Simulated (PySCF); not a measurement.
Gas-phase reaction: TiO₂ + 2 Br₂ + 2 H → TiBr₄ + H₂O₂

Computed with PySCF and rigid-rotor harmonic-oscillator thermochemistry at 1 bar. † marks an energy on the PBE0/def2-TZVP geometry and frequencies. CCSD(T) freezes the core. Open shells (unrestricted): H (multiplicity 2); the rest are closed-shell singlets. Br: all electrons, no relativistic terms. CCSD(T) isn't extrapolated to the basis-set limit. Warning, large T1 diagnostic: TiO₂ (CCSD(T)/def2-SVP†).

PBE0/def2-SVP† gives ΔH°(298 K) = -878 kJ.

What do M06-2X/def2-TZVP†, CCSD(T)/def2-SVP†, PBE/def2-TZVP† give?

M06-2X/def2-TZVP†: -921 kJ; CCSD(T)/def2-SVP†: -874 kJ; PBE/def2-TZVP†: -830 kJ. For scale, ΔH°(298 K) is -878 kJ at this level, -879 kJ at ωB97M-V/def2-TZVP†, and runs from -1174 to -806 kJ over the 18 levels computed.
